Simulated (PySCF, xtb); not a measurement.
Si(H)2(vinyl)2 (C4H8Si), SMILES C([SiH2]C=C)=C. One conformer was computed; it need not be the lowest.

Harmonic wavenumbers (cm⁻¹) from GFN2-xTB (xtb) at its own minimum, in rising order: 40, 42, 147, 280, 297, 436, 486, 528, 591, 688, 695, 751, 775, 919, 919, 1008, 1008, 1029, 1030, 1273, 1277, 1423, 1424, 1667, 1673, 2206, 2214, 3018, 3019, 3067, 3068, 3097, 3098.

Q: What does PBE-D3(BJ)/def2-SVP (PySCF) give at its own minimum? (Estimate from the structure and the level; the computed values follow.)

A: 68, 73, 180, 261, 282, 446, 509, 579, 655, 701, 740, 824, 896, 942, 942, 978, 979, 1004, 1008, 1228, 1229, 1370, 1370, 1618, 1621, 2140, 2148, 3045, 3045, 3062, 3063, 3138, 3138. Paired by order, the mean absolute difference is 38 cm⁻¹ and the zero-point energies are 61.7 and 61.9 kcal/mol.
